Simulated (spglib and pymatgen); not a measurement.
Simulated powder pattern, Fe Kα, λ = 1.93735 Å (kinematic, ideal powder, no thermal factors, no anomalous dispersion; the 14 strongest lines at most, above 1 %, up to 2θ = 90°):

| 2θ (°) | I/Imax (%) |
|---|---|
| 13.91 | 7.1 |
| 26.40 | 46 |
| 42.33 | 8.9 |
| 45.82 | 18 |
| 46.34 | 14 |
| 53.65 | 29 |
| 54.34 | 16 |
| 54.58 | 100 |
| 57.06 | 11 |
| 57.96 | 28 |
| 59.04 | 45 |
| 59.70 | 17 |
| 64.14 | 23 |
| 87.42 | 8.2 |

Task: To which candidate does the pattern belong?
(A) SiNi3, Pm-3m (No. 221), a = b = c = 3.4637 Å, α = β = γ = 90.00°
(B) CaNi3, R-3m, hexagonal axes (No. 166), a = b = 4.9771 Å, c = 23.9912 Å, α = β = 90.00°, γ = 120.00°
(C) NiO, Fm-3m (No. 225), a = b = c = 4.1863 Å, α = β = γ = 90.00°
(D) CaS, Fm-3m (No. 225), a = b = c = 5.7047 Å, α = β = γ = 90.00°

Result: B, CaNi3, R-3m, hexagonal axes (No. 166), a = b = 4.9771 Å, c = 23.9912 Å, α = β = 90.00°, γ = 120.00°

Other candidates: SiNi3, DFT-relaxed, Materials Project mp-828; CaS, DFT-relaxed, Materials Project mp-1672; NiO, DFT-relaxed, Materials Project mp-19009.

Coordinates from mp-1102167 of the Materials Project (computed, not measured). By spglib and pymatgen, symprec 0.01 Å.
